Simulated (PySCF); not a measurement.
Gas-phase reaction: GeH4 + 2 SiH3 ⇌ H3SiGeH3 + SiH4

Computed with PySCF and rigid-rotor harmonic-oscillator thermochemistry at 1 bar. † marks an energy on the PBE0/def2-TZVP geometry and frequencies; other levels use their own. 6-31G* has spherical d functions here. Open shells (unrestricted): SiH3 (multiplicity 2); the rest are closed-shell singlets. B3LYP is the form with VWN-RPA correlation. Ge: all electrons, no relativistic terms.

B3LYP/6-31G* gives ΔH°(298 K) = -314 kJ.

What do PBE/def2-TZVP†, ωB97X-V/def2-TZVP†, B3LYP/def2-TZVP† give?

PBE/def2-TZVP†: -314 kJ; ωB97X-V/def2-TZVP†: -342 kJ; B3LYP/def2-TZVP†: -312 kJ. For scale, ΔH°(298 K) is -314 kJ at this level, -340 kJ at ωB97M-V/def2-TZVP†, and runs from -368 to -243 kJ over the 20 levels computed († marks an energy on the PBE0/def2-TZVP geometry).
